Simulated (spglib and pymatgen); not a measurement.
Space group R-3, hexagonal axes (No. 148); a = b = 6.2177 Å, c = 14.9048 Å, α = β = 90.00°, γ = 120.00°

```tsv
atom	site	symmetry	x	y	z
Ba	6c	3.	0.0000	0.0000	0.2532
Sr	3a	-3.	0.0000	0.0000	0.0000
W	3b	-3.	0.0000	0.0000	0.5000
O	18f	1	0.2489	0.3763	0.0904
```

Which lines does a powder of this crystal give with Cu Kα radiation (λ = 1.54184 Å)?

Simulated powder pattern, Cu Kα, λ = 1.54184 Å (kinematic, ideal powder, no thermal factors, no anomalous dispersion; the 30 strongest lines at most, above 1 %, up to 2θ = 90°):

| 2θ (°) | I/Imax (%) | hkl |
|---|---|---|
| 17.51 | 18 | (1 0 -1 1) |
| 17.85 | 3.4 | (0003) |
| 20.35 | 1.5 | (0 1 -1 2) |
| 28.72 | 100 | (1 1 -2 0) |
| 29.14 | 99 | (1 0 -1 4) |
| 33.83 | 2.2 | (0 2 -2 1) |
| 34.02 | 4.0 | (2 -1 -1 3)+(1 1 -2 3) |
| 34.39 | 3.1 | (0 1 -1 5) |
| 41.37 | 55 | (0 2 -2 4) |
| 44.95 | 1.7 | (3 -1 -2 1)+(2 1 -3 1) |
| 45.39 | 1.5 | (2 0 -2 5) |
| 50.87 | 23 | (3 0 -3 0) |
| 51.14 | 43 | (3 -1 -2 4)+(2 1 -3 4) |
| 51.93 | 20 | (0 1 -1 8) |
| 54.35 | 1.1 | (0 3 -3 3)+(3 0 -3 3) |
| 54.60 | 3.3 | (3 -2 -1 5)+(1 2 -3 5) |
| 59.46 | 16 | (2 2 -4 0) |
| 60.42 | 17 | (2 0 -2 8) |
| 62.50 | 1.5 | (1 3 -4 1)+(4 -3 -1 1) |
| 63.66 | 2.2 | (1 1 -2 9)+(2 -1 -1 9) |
| 67.58 | 19 | (4 -3 -1 4)+(1 3 -4 4) |
| 68.25 | 19 | (1 2 -3 8)+(3 -2 -1 8) |
| 75.02 | 7.9 | (4 0 -4 4) |
| 76.73 | 2.8 | (0 0 0 12) |
| 78.60 | 1.1 | (3 0 -3 9)+(0 3 -3 9) |
| 82.00 | 12 | (1 4 -5 0)+(4 1 -5 0) |
| 82.21 | 13 | (3 2 -5 4)+(5 -2 -3 4) |
| 82.84 | 11 | (3 1 -4 8)+(4 -1 -3 8) |
| 83.88 | 10 | (1 1 -2 12)+(2 -1 -1 12) |
| 89.91 | 5.0 | (0 4 -4 8) |

Structure: Materials Project mp-19078, relaxed with DFT. Worked out with spglib and pymatgen to 0.01 Å.
